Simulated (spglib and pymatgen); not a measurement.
A powder of ZrMoP is hexagonal.

Simulated powder pattern, Cu Kα, λ = 1.54184 Å (kinematic, ideal powder, no thermal factors, no anomalous dispersion; the 18 strongest lines at most, above 1 %, up to 2θ = 90°):

| 2θ (°) | I/Imax (%) |
|---|---|
| 25.67 | 13 |
| 29.89 | 9.9 |
| 36.76 | 100 |
| 39.68 | 60 |
| 39.80 | 52 |
| 45.26 | 19 |
| 47.97 | 14 |
| 53.17 | 16 |
| 55.09 | 8.6 |
| 61.83 | 18 |
| 68.08 | 8.0 |
| 68.34 | 23 |
| 72.34 | 9.3 |
| 74.06 | 22 |
| 79.78 | 4.4 |
| 80.11 | 5.8 |
| 85.49 | 4.9 |
| 90.00 | 7.9 |

Question: Assign Miller indices and find the cell.

Answer: Centring P, a = b = 6.940 Å, c = 3.445 Å, α = β = 90.00°, γ = 120.00°. Lines: 25.67° (1 1 -2 0), 29.89° (1 0 -1 1), 36.76° (1 1 -2 1), 39.68° (2 1 -3 0), 39.80° (2 0 -2 1), 45.26° (3 0 -3 0), 47.97° (2 1 -3 1), 53.17° (0002), 55.09° (3 1 -4 0), 61.83° (3 1 -4 1), 68.08° (4 0 -4 1), 68.34° (2 1 -3 2), 72.34° (3 0 -3 2), 74.06° (3 2 -5 1), 79.78° (5 0 -5 0), 80.11° (3 1 -4 2), 85.49° (4 2 -6 0), 90.00° (1 1 -2 3). The structure behind the pattern has space group P-62m (No. 189); the lines alone need not fix it.

Coordinates from mp-10300 of the Materials Project (computed, not measured). (spglib and pymatgen; tolerance 0.01 Å.)
